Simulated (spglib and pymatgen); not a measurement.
## YSb(PbO3)2 in C2/c

Space group C2/c (No. 15); a = 10.352 Å, b = 5.937 Å, c = 10.312 Å, α = 90.00°, β = 108.85°, γ = 90.00°

```json
[
 {"atom": "Y", "site": "4e", "symmetry": "2", "x": "0.0000", "y": "0.2525", "z": "0.2500"},
 {"atom": "Sb", "site": "4c", "symmetry": "-1", "x": "0.2500", "y": "0.2500", "z": "0.0000"},
 {"atom": "Pb", "site": "8f", "symmetry": "1", "x": "0.1325", "y": "0.2137", "z": "0.6273"},
 {"atom": "O", "site": "8f", "symmetry": "1", "x": "0.1019", "y": "0.2075", "z": "0.0871"},
 {"atom": "O", "site": "8f", "symmetry": "1", "x": "0.3530", "y": "0.4633", "z": "0.1496"},
 {"atom": "O", "site": "8f", "symmetry": "1", "x": "0.3443", "y": "0.0149", "z": "0.6158"}
]
```

Task: Decompose the zone-centre vibrations into irreducible representations and say which are IR or Raman active.

Result: Point group 2/m, 20 atoms in the primitive cell, 60 modes. Γ = 13Ag + 14Bg + 16Au + 17Bu. Acoustic: Au + 2Bu. IR active: 15Au + 15Bu. Raman active: 13Ag + 14Bg. Silent: none. (Labels as in phonopy's character tables, standard setting.)

Task: Which tensor components does the point group allow?

Result: 
- Point group = 2/m
- Centre of inversion = yes
- Chiral (Sohncke) group = no
- Spontaneous polarisation = forbidden
- Dielectric tensor = 4 independent; non-zero ε11, ε22, ε33, ε13
- Piezoelectric tensor = all zero
- Elastic tensor = 13 independent; non-zero C11, C12, C13, C15, C22, C23, C25, C33, C35, C44, C46, C55, C66

(Cartesian frame: b along y, a along x; Voigt indices.)

Coordinates from mp-1105409 of the Materials Project (computed, not measured). Worked out with spglib and pymatgen to 0.01 Å.
